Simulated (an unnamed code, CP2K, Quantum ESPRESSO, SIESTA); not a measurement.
## CaF₂ (Fm-3m, 3 atoms in the cell) computed with different codes at matched settings

Relaxation of cell and atoms.

```
CaF2
1.0
    0.00000     2.76522     2.76522
    2.76522     0.00000     2.76522
    2.76522     2.76522     0.00000
Ca F
1 2
Direct
  0.00000   0.00000   0.00000
  0.25000   0.25000   0.25000
  0.75000   0.75000   0.75000
```

Shared settings, as the unnamed code writes them: kpoints.mp_grid.grid = 8 8 8; scf.occupations.method = fermi_dirac; scf.occupations.width = 0.01 eV. Potentials and cutoffs stand in the table.

| code | model | final volume (Å³/atom) | gap on the mesh (eV) | cutoff |
|---|---|---|---|---|
| unnamed code | PBE, default PAW files | 13.95 | 7.142 | default |
| CP2K | PBE, GPW, DZVP-MOLOPT-SR-GTH basis, GTH-PBE potentials (GTH_POTENTIALS) | 14.22 | 7.032 | grid 550 Ry |
| SIESTA | GGA PBE, numerical atomic orbitals DZP, PseudoDojo PBE standard norm-conserving potentials (rewritten from UPF to PSML) | 14.04 | 6.576 | grid 400 Ry |
| Quantum ESPRESSO | PBE, PSlibrary ultrasoft (PBE) pseudopotentials | 13.86 | 7.172 | 55 Ry |

Gaps are read on the mesh.

The spread over the programs that give each value: final volume within 0.36 Å³/atom; gap on the mesh within 0.596 eV.

CP2K and SIESTA use small atom-centred bases, whose incompleteness enters pressures, forces and empty levels differently from a plane-wave cutoff. The programs treat the finite-basis stress differently while the cell relaxes: the unnamed code adds an estimate of it.

The starting cell has typed, rounded lattice constants, without a prior relaxation at this level. Its lattice was rescaled by a random factor within 2.5 % of one.

Keys are those of the unnamed code.
